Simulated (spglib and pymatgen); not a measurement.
An unreduced description of a crystal follows.

```cif
data_Cr2Ge6Pr2
_chemical_formula_sum 'Cr2 Ge6 Pr2'
_space_group_name_H-M_alt 'P 1'
_space_group_IT_number 1
_cell_length_a 5.75781
_cell_length_b 6.18382
_cell_length_c 6.18382
_cell_angle_alpha 60.000
_cell_angle_beta 90.000
_cell_angle_gamma 90.000
loop_
_space_group_symop_operation_xyz
  'x, y, z'
loop_
_atom_site_label
_atom_site_type_symbol
_atom_site_fract_x
_atom_site_fract_y
_atom_site_fract_z
_atom_site_occupancy
Cr1 Cr 0.93380 0.52254 0.92263 1
Cr2 Cr 0.43380 0.52254 0.92263 1
Ge1 Ge 0.18380 0.33054 0.30662 1
Ge2 Ge 0.18380 0.90653 0.73063 1
Ge3 Ge 0.68380 0.71453 0.53864 1
Ge4 Ge 0.18380 0.33054 0.73063 1
Ge5 Ge 0.68380 0.71453 0.11462 1
Ge6 Ge 0.68380 0.13855 0.11462 1
Pr1 Pr 0.68380 0.18920 0.58929 1
Pr2 Pr 0.18380 0.85587 0.25596 1
```

Task: Reduce this cell to its standard setting and name the space group.

Result: Hexagonal, point group 6/mmm, Pearson symbol hP10; the primitive cell holds 10 atoms. Sites, in one of the equivalent choices of origin:

Space group P6₃/mmc (No. 194); a = b = 6.1838 Å, c = 5.7578 Å, α = β = 90.00°, γ = 120.00°

```json
[
 {"atom": "Pr", "site": "2d", "symmetry": "-6m2", "x": "0.6667", "y": "0.3333", "z": "0.2500"},
 {"atom": "Cr", "site": "2a", "symmetry": "-3m.", "x": "0.0000", "y": "0.0000", "z": "0.0000"},
 {"atom": "Ge", "site": "6h", "symmetry": "mm2", "x": "0.1920", "y": "0.3840", "z": "0.2500"}
]
```

Coordinates from mp-13007 of the Materials Project (computed, not measured). (spglib and pymatgen; tolerance 0.01 Å.)
